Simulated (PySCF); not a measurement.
Gas-phase reaction: 2 GaNH₂ + 2 O + 2 H → Ga₂H₆ + 2 NO

Computed with PySCF and rigid-rotor harmonic-oscillator thermochemistry at 1 bar. † marks an energy on the PBE0/def2-TZVP geometry and frequencies. CCSD(T) freezes the core. Open shells (unrestricted): O (multiplicity 3, electronic degeneracy 9), H (multiplicity 2), NO (multiplicity 2, electronic degeneracy 4); the rest are closed-shell singlets. Spin-orbit splitting is ignored; it lowers the true energy and changes the entropy of O, NO. Ga: all electrons, no relativistic terms. GaNH₂, Ga₂H₆: computed as isolated molecules; such fragments, hydroxides, amides, oligomers or adducts are transient or little studied in the gas. CCSD(T) isn't extrapolated to the basis-set limit; its ΔH°(298 K) is -764.7 kJ in def2-SVP and -774.5 kJ in def2-TZVPP. The harmonic model lacks anharmonicity and excited electronic states, which grow with temperature; levels with a mode under 35 cm⁻¹ are left out.

ΔH° and ΔS° at 298 K: CCSD(T)/def2-SVP† -765 kJ, -337 J/K; HF/def2-TZVP† -344 kJ, -337 J/K; M06-2X/def2-TZVP† -744 kJ, -337 J/K; PBE/def2-TZVP† -829 kJ, -337 J/K; PBE0/def2-SVP† -790 kJ, -337 J/K; r2SCAN/def2-TZVP† -811 kJ, -337 J/K.

Question: With the heat capacities included, give log10 K (1 bar) at 500, 800, 1200, 1600, 2000 K from CCSD(T)/def2-SVP†, HF/def2-TZVP†, M06-2X/def2-TZVP†, PBE/def2-TZVP†, PBE0/def2-SVP†, r2SCAN/def2-TZVP†.

Answer: 
| T (K) | CCSD(T)/def2-SVP† | HF/def2-TZVP† | M06-2X/def2-TZVP† | PBE/def2-TZVP† | PBE0/def2-SVP† | r2SCAN/def2-TZVP† |
|---|---|---|---|---|---|---|
| 500 | 62.1 | 18.1 | 59.9 | 68.8 | 64.8 | 66.9 |
| 800 | 31.8 | 4.3 | 30.4 | 36.0 | 33.5 | 34.8 |
| 1200 | 15.0 | -3.3 | 14.1 | 17.8 | 16.1 | 17.0 |
| 1600 | 6.6 | -7.1 | 5.9 | 8.7 | 7.4 | 8.1 |
| 2000 | 1.6 | -9.4 | 1.1 | 3.3 | 2.3 | 2.8 |
